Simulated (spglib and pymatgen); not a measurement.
Space group Pnna (No. 52); a = 6.135 Å, b = 6.332 Å, c = 9.849 Å, α = 90.00°, β = 90.00°, γ = 90.00°

```csv
atom,site,symmetry,x,y,z
Ag,4d,2..,0.7777,0.2500,0.2500
Ag,4b,-1,0.0000,0.0000,0.5000
Bi,4c,..2,0.2500,0.0000,0.1041
O,8e,1,0.5649,0.1826,0.0620
O,4d,2..,0.1452,0.2500,0.2500
```

Q: Generate every atomic position in the conventional cell.

A: 24 atoms, in fractional coordinates:

| atom | x | y | z |
|---|---|---|---|
| Ag | 0.2223 | 0.7500 | 0.7500 |
| Ag | 0.2777 | 0.2500 | 0.7500 |
| Ag | 0.7223 | 0.7500 | 0.2500 |
| Ag | 0.7777 | 0.2500 | 0.2500 |
| Ag | 0.0000 | 0.0000 | 0.5000 |
| Ag | 0.0000 | 0.5000 | 0.0000 |
| Ag | 0.5000 | 0.0000 | 0.5000 |
| Ag | 0.5000 | 0.5000 | 0.0000 |
| Bi | 0.2500 | 0.0000 | 0.1041 |
| Bi | 0.2500 | 0.5000 | 0.3959 |
| Bi | 0.7500 | 0.0000 | 0.8959 |
| Bi | 0.7500 | 0.5000 | 0.6041 |
| O | 0.0649 | 0.1826 | 0.9380 |
| O | 0.0649 | 0.3174 | 0.5620 |
| O | 0.4351 | 0.6826 | 0.5620 |
| O | 0.4351 | 0.8174 | 0.9380 |
| O | 0.5649 | 0.1826 | 0.0620 |
| O | 0.5649 | 0.3174 | 0.4380 |
| O | 0.9351 | 0.6826 | 0.4380 |
| O | 0.9351 | 0.8174 | 0.0620 |
| O | 0.1452 | 0.2500 | 0.2500 |
| O | 0.3548 | 0.7500 | 0.2500 |
| O | 0.6452 | 0.2500 | 0.7500 |
| O | 0.8548 | 0.7500 | 0.7500 |

Structure: Materials Project mp-558712, relaxed with DFT. Worked out with spglib and pymatgen to 0.01 Å.
